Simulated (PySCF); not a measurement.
Molecule: C₂H₆Si₂, SMILES C#C[SiH2][SiH3]. Atoms near the plane z = 0.0 Å, at the B3LYP/def2-SVP optimised geometry (x, y, z in Å): C1 (2.1, -1.1, 0.0), C2 (0.9, -1.1, 0.0), Si3 (-0.9, -1.1, 0.0), Si4 (-1.7, 1.1, 0.0), H5 (3.2, -1.0, 0.0), H8 (-3.2, 1.1, 0.0).

Method: B3LYP/def2-TZVP (PySCF). Cells within 0.4 Å of a nucleus heavier than hydrogen are left out (blank, or x). The values are rescaled to run from 0 to 1.

```
|1111111111111111111111111|
|1111111111111111111111111|
|1111111111111111111111111|
|1111111111111111111111111|
|1111111111111111111111111|
|1111111111111111111111111|
|1111111001111111111111111|
|1111111000111111111111111|
|1111111000001111111111111|
|11110441x0000111111111111|
|11110452xx000111111111111|
|1111111113210011111111111|
|1111111124310001100011111|
|1111111113201103201100111|
|1111110000x146x9xx7500111|
|1111110000x135x87x4200111|
|1111111001001102101001111|
|1111111110000001101111111|
|1111111111000111111111111|
|1111111111111111111111111|
|1111111111111111111111111|
|1111111111111111111111111|
|1111111111111111111111111|
|1111111111111111111111111|
|1111111111111111111111111|
```
Scale: ten equal steps from 0.000 (start of '0') to 1.00 (end of '9'), in the order '0123456789'; x runs from -5.50 to 5.50, y from -5.50 (bottom) to 5.50 (top).

Task: Which quantity is mapped?
A) electron localisation function
B) log10 of the electron density
C) electrostatic potential
D) deformation density (molecule minus spherical neutral atoms)

Result: D, deformation density (molecule minus spherical neutral atoms). In full: deformation density (molecule minus spherical neutral atoms) (e/bohr³).
